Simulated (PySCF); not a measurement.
Gas-phase reaction: 4 C₂H₆ = 5 CH₄ + C₃H₄ (allene)

Computed with PySCF (xtb for GFN2) and rigid-rotor harmonic-oscillator thermochemistry at 1 bar. The comparison is the NASA 1993 polynomial table, which mixes measured and estimated data. † marks an energy on the PBE0/def2-TZVP geometry and frequencies; other levels use their own. CCSD(T) freezes the core. 6-31G* has spherical d functions here. All species are closed-shell singlets. B3LYP is the form with VWN-RPA correlation. CCSD(T) isn't extrapolated to the basis-set limit; its ΔH°(298 K) is 176.8 kJ in def2-SVP and 156.2 kJ in def2-TZVPP. The harmonic model lacks anharmonicity and excited electronic states, which grow with temperature; levels with a mode under 35 cm⁻¹ are left out. Internal rotation in C₂H₆ is treated as a harmonic vibration of one conformer, which makes the entropy rough.

ΔH° and ΔS° at 298 K: table 153 kJ, 259 J/K; B3LYP/6-31G* 156 kJ, 263 J/K; BLYP/def2-TZVP† 86 kJ, 263 J/K; CCSD(T)/def2-TZVPP† 156 kJ, 263 J/K; GFN2-xTB 214 kJ, 264 J/K; HF/6-31G* 167 kJ, 263 J/K.

**Question.** With the heat capacities included, give log10 K at 500, 600, 1000, 1200, 1400 K for each.

**Answer.** 
```
T (K)  table  B3LYP/6-31G*  BLYP/def2-TZVP†  CCSD(T)/def2-TZVPP†  GFN2-xTB  HF/6-31G*
-----  -----  ------------  ---------------  -------------------  --------  ---------
500     -2.4          -2.5              4.8                 -2.5      -8.4       -3.6
600      0.3           0.3              6.4                  0.3      -4.6       -0.6
1000     5.7           5.8              9.5                  5.8       2.9        5.3
1200     7.1           7.1             10.2                  7.1       4.8        6.7
1400     8.0           8.0             10.6                  8.0       6.0        7.7
```
Ten kJ in ΔG° is worth 1.04 decades in K at 500 K and 0.37 at 1400 K. Holding ΔH° and ΔS° at their 298 K values would give 7.8 (table), 7.9 (B3LYP/6-31G*), 10.5 (BLYP/def2-TZVP†) at 1400 K.
